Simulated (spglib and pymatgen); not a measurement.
# MnFe4B2P in I4/mcm

```cif
data_B8Fe16Mn4P4
_chemical_formula_sum 'Mn4 Fe16 B8 P4'
_space_group_name_H-M_alt 'I4/mcm'
_space_group_IT_number 140
_space_group_name_Hall '-I 4 2c'
_cell_length_a 5.49914
_cell_length_b 5.49914
_cell_length_c 10.21450
_cell_angle_alpha 90.000
_cell_angle_beta 90.000
_cell_angle_gamma 90.000
loop_
_atom_site_label
_atom_site_type_symbol
_atom_site_symmetry_multiplicity
_atom_site_Wyckoff_symbol
_atom_site_fract_x
_atom_site_fract_y
_atom_site_fract_z
_atom_site_occupancy
Mn1 Mn 4 c 0.00000 0.00000 0.00000 1
Fe1 Fe 16 l 0.33067 0.16933 0.13916 1
B1 B 8 h 0.11844 0.38156 0.00000 1
P1 P 4 a 0.00000 0.00000 0.25000 1
```

Do the factor-group analysis of the Γ-point phonons.

Point group 4/mmm, 16 atoms in the primitive cell, 48 modes. Γ = 3A1g + 3A2g + 2B1g + 3B2g + 5Eg + 2A1u + 5A2u + 3B1u + B2u + 8Eu. Acoustic: A2u + Eu. IR active: 4A2u + 7Eu. Raman active: 3A1g + 2B1g + 3B2g + 5Eg. Silent: 3A2g + 2A1u + 3B1u + B2u. (Labels as in phonopy's character tables, standard setting.)

Can this crystal be polar, piezoelectric or chiral, and how many independent tensor components has it?


| Item | Value |
|---|---|
| Point group | 4/mmm |
| Centre of inversion | yes |
| Chiral (Sohncke) group | no |
| Spontaneous polarisation | forbidden |
| Dielectric tensor | 2 independent; non-zero ε11, ε22, ε33 |
| Piezoelectric tensor | all zero |
| Elastic tensor | 6 independent; non-zero C11, C12, C13, C22, C23, C33, C44, C55, C66 |

(Cartesian frame: a along x, b in the xy plane; Voigt indices.)

Coordinates from mp-1105388 of the Materials Project (computed, not measured). By spglib and pymatgen, symprec 0.01 Å.
